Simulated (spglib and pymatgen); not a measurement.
Cr₂B(PO₄)₃: hexagonal, a = 8.0860 Å, b = 8.0860 Å, c = 7.5278 Å, α = 90.00°, β = 90.00°, γ = 120.00°.

Problem. Give the spacings of the planes (031) and (-2 2 3) and the angle between them.

Solution. d(031) = 2.230 Å, d(-2 2 3) = 2.040 Å, angle between normals 58.7°; both lie in the zone [7 -2 6].

Problem. Compute d for (-2 3 0) and (122) and their interplanar angle.

Solution. d(-2 3 0) = 2.647 Å, d(122) = 2.165 Å, angle between normals 65.9°; both lie in the zone [6 4 -7].

Problem. Give the spacings of the planes (1 -1 0) and (1 -1 2) and the angle between them.

Solution. d(1 -1 0) = 7.003 Å, d(1 -1 2) = 3.315 Å, angle between normals 61.7°; both lie in the zone [-1 -1 0].

Structure: Materials Project mp-559723, relaxed with DFT. Worked out with spglib and pymatgen to 0.01 Å.
